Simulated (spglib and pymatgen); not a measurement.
Space group P6/mmm (No. 191); a = b = 5.6876 Å, c = 9.1731 Å, α = β = 90.00°, γ = 120.00°

| atom | site | symmetry | x | y | z |
|---|---|---|---|---|---|
| Y | 1a | 6/mmm | 0.0000 | 0.0000 | 0.0000 |
| Mn | 6i | 2mm | 0.5000 | 0.5000 | 0.2469 |
| Sn | 2d | -6m2 | 0.3333 | 0.6667 | 0.5000 |
| Sn | 2c | -6m2 | 0.3333 | 0.6667 | 0.0000 |
| Sn | 2e | 6mm | 0.0000 | 0.0000 | 0.3357 |

Task: Expand the sites to the full conventional cell.

Result: 13 atoms, in fractional coordinates:

```
atom       x       y       z
----  ------  ------  ------
Y     0.0000  0.0000  0.0000
Mn    0.0000  0.5000  0.2469
Mn    0.0000  0.5000  0.7531
Mn    0.5000  0.0000  0.2469
Mn    0.5000  0.0000  0.7531
Mn    0.5000  0.5000  0.2469
Mn    0.5000  0.5000  0.7531
Sn    0.3333  0.6667  0.5000
Sn    0.6667  0.3333  0.5000
Sn    0.3333  0.6667  0.0000
Sn    0.6667  0.3333  0.0000
Sn    0.0000  0.0000  0.3357
Sn    0.0000  0.0000  0.6643
```

The structure is the DFT-relaxed one (GGA, GGA+U or r2SCAN) of Materials Project entry mp-22260. Worked out with spglib and pymatgen to 0.01 Å.
